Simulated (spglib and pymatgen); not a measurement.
```yaml
crystal:
  lattice:
    - [2.47944, 1.43151, 4.57161]
    - [-2.47944, 1.43151, 4.57161]
    - [0.00000, -2.86302, 4.57161]
  atoms:
    - { symbol: Ir, position: [0.00000, 0.00000, 0.00000] }
    - { symbol: Ir, position: [0.50000, 0.50000, 0.50000] }
    - { symbol: F, position: [0.92087, 0.25000, 0.57913] }
    - { symbol: F, position: [0.07913, 0.75000, 0.42087] }
    - { symbol: F, position: [0.57913, 0.92087, 0.25000] }
    - { symbol: F, position: [0.42087, 0.07913, 0.75000] }
    - { symbol: F, position: [0.25000, 0.57913, 0.92087] }
    - { symbol: F, position: [0.75000, 0.42087, 0.07913] }
```

Problem. Give the reciprocal lattice vectors (with 2π) and the volume of the Brillouin zone.

Solution. rows in 1/Å:
```
 1.2671   0.7315   0.4581
-1.2671   0.7315   0.4581
 0.0000  -1.4631   0.4581
```

Zone volume 2.548 Å⁻³.

Problem. How many irreducible k-points remain of a Γ-centred 6×6×6 mesh, with time reversal?

Solution. 32 of 216.

Structure: Materials Project mp-2437, relaxed with DFT. (spglib and pymatgen; tolerance 0.01 Å.)
